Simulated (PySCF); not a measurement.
disilene (H₄Si₂), SMILES [SiH2]=[SiH2].

The structure is a stationary point at B3LYP-D3(BJ)/def2-TZVP.

All values below come from PBE/def2-TZVPD run with PySCF.

Symmetry labels are those of the subgroup C2h that the program uses (full group C2h).

Computed valence orbital energies around the gap with their symmetry:
| orbital | symmetry | energy (eV) |
|---|---|---|
| HOMO−7 | Bg | -94.28 |
| HOMO−6 | Bu | -94.25 |
| HOMO−5 | Ag | -13.92 |
| HOMO−4 | Bu | -12.03 |
| HOMO−3 | Au | -9.20 |
| HOMO−2 | Bg | -8.56 |
| HOMO−1 | Ag | -8.01 |
| HOMO | Bu | -5.36 |
| LUMO | Ag | -2.90 |
| LUMO+1 | Au | -1.01 |
| LUMO+2 | Bu | -0.58 |
| LUMO+3 | Ag | -0.30 |
